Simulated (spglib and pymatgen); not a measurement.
The cell below is in an arbitrary setting: basis, origin, orientation and order of atoms are not standard.

```
B2Mo2Ru
1.0
    7.53171     0.00000     3.09861
    0.00000     0.00000    -3.09861
   -7.53171     9.62070    -3.09861
B Mo Ru
8 8 4
Direct
  0.38850   0.80111   0.49036
  0.34085   0.56051   0.18331
  0.15786   0.57047   0.99036
  0.59141   0.81107   0.68331
  0.87649   0.56051   0.21895
  0.31004   0.80111   0.91190
  0.07940   0.57047   0.41190
  0.12705   0.81107   0.71895
  0.44832   0.26036   0.09093
  0.05415   0.87677   0.08035
  0.41375   0.49481   0.82191
  0.01958   0.11122   0.81133
  0.67219   0.49481   0.58035
  0.16872   0.26036   0.31133
  0.29918   0.11122   0.59093
  0.79571   0.87677   0.32191
  0.74610   0.30609   0.84298
  0.96240   0.30609   0.55928
  0.72180   0.06549   0.05928
  0.50550   0.06549   0.34298
```

Problem. Find the space group, the conventional cell and the occupied Wyckoff positions.

Solution. Orthorhombic, point group mmm, Pearson symbol oP20; the primitive cell holds 20 atoms. Sites, in one of the equivalent choices of origin:

Space group Pnnm (No. 58); a = 7.5317 Å, b = 9.6207 Å, c = 3.0986 Å, α = β = γ = 90.00°

| atom | site | symmetry | x | y | z |
|---|---|---|---|---|---|
| B | 4g | ..m | 0.6153 | 0.0392 | 0.0000 |
| B | 4g | ..m | 0.6253 | 0.2322 | 0.0000 |
| Mo | 4g | ..m | 0.3090 | 0.3708 | 0.0000 |
| Mo | 4g | ..m | 0.0746 | 0.6398 | 0.0000 |
| Ru | 4g | ..m | 0.1203 | 0.1082 | 0.0000 |

Coordinates from mp-1190254 of the Materials Project (computed, not measured). By spglib and pymatgen, symprec 0.01 Å.
